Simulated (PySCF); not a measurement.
Ga(Vi)3, SMILES C=[CH][Ga]([CH]=C)[CH]=C (C6H9Ga), GFN2-xTB optimised geometry.

```
16

Ga    -0.84     0.04     0.00
C     -1.91     1.77     0.00
C     -1.40     2.92    -0.41
H     -2.96     1.75     0.30
H     -1.96     3.85    -0.44
H     -0.37     2.99    -0.73
C     -1.84    -1.74     0.01
C     -1.18    -2.87     0.20
H     -2.92    -1.78    -0.14
H     -1.66    -3.85     0.22
H     -0.11    -2.88     0.35
C      1.19     0.04     0.00
C      1.88     1.05     0.51
H      1.75    -0.81    -0.40
H      2.96     1.08     0.54
H      1.38     1.92     0.93
```

Density from B3LYP/def2-TZVP (PySCF) at that geometry.

Minimum of the electron density along straight lines between bonded atoms, close to the bond critical point (lines longer than 1.1 times the sum of covalent radii, or with two minima, are not listed):

| bond | length / Å | ρ at the minimum / e bohr⁻³ | ∇²ρ there / e bohr⁻⁵ | position (fraction from the first atom) |
|---|---|---|---|---|
| Ga1–C2 | 2.033 | 0.102 | 0.17 | 0.47 |
| C2–C3 | 1.329 | 0.356 | -1.11 | 0.49 |
| C2–H4 | 1.092 | 0.278 | -0.96 | 0.64 |
| C3–H5 | 1.084 | 0.285 | -1.01 | 0.64 |
| C3–H6 | 1.083 | 0.287 | -1.02 | 0.64 |
| Ga1–C7 | 2.034 | 0.102 | 0.17 | 0.47 |
| C7–C8 | 1.329 | 0.356 | -1.11 | 0.49 |
| C7–H9 | 1.091 | 0.279 | -0.96 | 0.64 |
| C8–H10 | 1.084 | 0.286 | -1.02 | 0.64 |
| C8–H11 | 1.085 | 0.286 | -1.02 | 0.64 |
| Ga1–C12 | 2.032 | 0.102 | 0.17 | 0.47 |
| C12–C13 | 1.329 | 0.356 | -1.10 | 0.49 |
| C12–H14 | 1.091 | 0.279 | -0.96 | 0.64 |
| C13–H15 | 1.084 | 0.285 | -1.02 | 0.64 |
| C13–H16 | 1.083 | 0.287 | -1.02 | 0.64 |
